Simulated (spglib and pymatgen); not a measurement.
```cif
data_Al4I16In4
_chemical_formula_sum 'Al4 In4 I16'
_space_group_name_H-M_alt 'P21/m'
_space_group_IT_number 11
_space_group_name_Hall '-P 2yb'
_cell_length_a 7.26227
_cell_length_b 11.82863
_cell_length_c 12.31508
_cell_angle_alpha 90.000
_cell_angle_beta 95.956
_cell_angle_gamma 90.000
loop_
_space_group_symop_operation_xyz
  'x, y, z'
  '-x, -y, -z'
  '-x, y+1/2, -z'
  'x, -y+1/2, z'
loop_
_atom_site_label
_atom_site_type_symbol
_atom_site_symmetry_multiplicity
_atom_site_Wyckoff_symbol
_atom_site_fract_x
_atom_site_fract_y
_atom_site_fract_z
_atom_site_occupancy
Al1 Al 2 e 0.22720 0.25000 0.44510 1
Al2 Al 2 e 0.56900 0.75000 0.02810 1
In1 In 4 f 0.40570 0.01930 0.70560 1
I1 I 2 e 0.10450 0.25000 0.63380 1
I2 I 4 f 0.23010 0.07370 0.94630 1
I3 I 2 e 0.57930 0.25000 0.48650 1
I4 I 4 f 0.12010 0.07170 0.34220 1
I5 I 2 e 0.61180 0.25000 0.16100 1
I6 I 2 e 0.33770 0.75000 0.17240 1
```

### Question
Describe the stacking of atomic layers parallel to (010) and the surface mesh of an ideal cut.

### Answer
Surface mesh 7.262 Å × 12.315 Å, angle 96.0°, area 88.95 Å². The stacking repeats (up to a lateral shift) every 11.829 Å. Layers (atoms within 0.1 Å grouped), per mesh:

| layer | height (Å) | atoms | gap to next (Å) |
|---|---|---|---|
| 1 | 0.00 | Al2 I4 | 2.10 |
| 2 | 2.10 | I2 | 0.63 |
| 3 | 2.73 | In | 0.46 |
| 4 | 3.19 | In | 0.63 |
| 5 | 3.82 | I2 | 2.10 |
| 6 | 5.91 | Al2 I4 | 2.10 |
| 7 | 8.01 | I2 | 0.63 |
| 8 | 8.64 | In | 0.46 |
| 9 | 9.10 | In | 0.63 |
| 10 | 9.73 | I2 | 2.10 |

Structure: Materials Project mp-571260, relaxed with DFT. (spglib and pymatgen; tolerance 0.01 Å.)
